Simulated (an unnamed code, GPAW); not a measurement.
A GPAW input for a self-consistent single point of CdPdF6 (P1, 8 atoms in the cell) (DFT LDA (Perdew-Wang 92), plane waves, GPAW PAW datasets LDA (gpaw-data 1.0.1)):

```python
from ase import Atoms
from ase.units import GPa
from gpaw import GPAW, PW

atoms = Atoms(['Cd', 'Pd', 'F', 'F', 'F', 'F', 'F', 'F'],
              cell=[[2.528400, 1.459772, 4.835097],
                    [-2.528400, 1.459772, 4.835097],
                    [0.000000, -2.919545, 4.835097]],
              positions=[[0.070446, -0.022163, 7.228136],
                         [0.023092, 0.040469, 0.008108],
                         [0.886437, -1.620710, 5.949393],
                         [-0.887590, 1.633984, 8.514678],
                         [0.915622, 1.542382, 5.969348],
                         [-0.985578, -1.570486, 8.588041],
                         [-1.838956, 0.045860, 5.953885],
                         [1.816524, -0.049341, 8.556923]],
              pbc=True)

calc = GPAW(mode=PW(900),
            xc='LDA',
            kpts=(3, 3, 3),
            occupations={'name': 'fixed-uniform'},
            nbands=-4,
            convergence={'bands': -2},
            symmetry={'symmorphic': False, 'tolerance': 0.0005},
            maxiter=150,
            txt='-')

atoms.calc = calc

energy = atoms.get_potential_energy()
print('Energy (eV):', round(energy, 6))
forces = atoms.get_forces()
print('Forces (eV/Ang):')
print(forces.round(5))
stress = atoms.get_stress()
print('Stress (GPa, Voigt):', (stress / GPa).round(4))
```

Question: Give the unnamed-code input for the same structure, mesh, smearing and functional.

Answer: This is the input that was run; spellings and numerical settings could be chosen otherwise.

Input for the unnamed code:
```yaml
# CdPdF6
crystal:
  lattice:
    - [2.52840000, 1.45977200, 4.83509700]
    - [-2.52840000, 1.45977200, 4.83509700]
    - [0.00000000, -2.91954500, 4.83509700]
  atoms:
    - { symbol: Cd, position: [0.50971100, 0.48184900, 0.50337100] }
    - { symbol: Pd, position: [0.00974600, 0.00061300, -0.00868200] }
    - { symbol: F, position: [0.40040800, 0.04981600, 0.78023600] }
    - { symbol: F, position: [0.59803800, 0.94908600, 0.21389100] }
    - { symbol: F, position: [0.76869500, 0.40656000, 0.05933200] }
    - { symbol: F, position: [0.21785400, 0.60765700, 0.95067700] }
    - { symbol: F, position: [0.05203900, 0.77935900, 0.39999100] }
    - { symbol: F, position: [0.94350800, 0.22506000, 0.60118400] }
kpoints:
  mp_grid: { grid: [3, 3, 3] }
hamiltonian:
  xc: lda
  pseudopotentials: { paw: { folder: ./paw }, kind: paw }
scf:
  occupations: { method: fixed }
output:
  forces: true
  eigenvalues: true
  stress: true
```

Basis, cutoffs, solver keys and any potentials are the target program's own. This input uses DFT, LDA (PW92), plane waves, PAW files made with PBE. LDA parametrisations can differ slightly between programs.

The starting cell comes from a database of computed structures (which also holds hypothetical and non-ambient phases and stackings), without a prior relaxation at this level. Its atoms were displaced at random from the sites of space group no. 148.
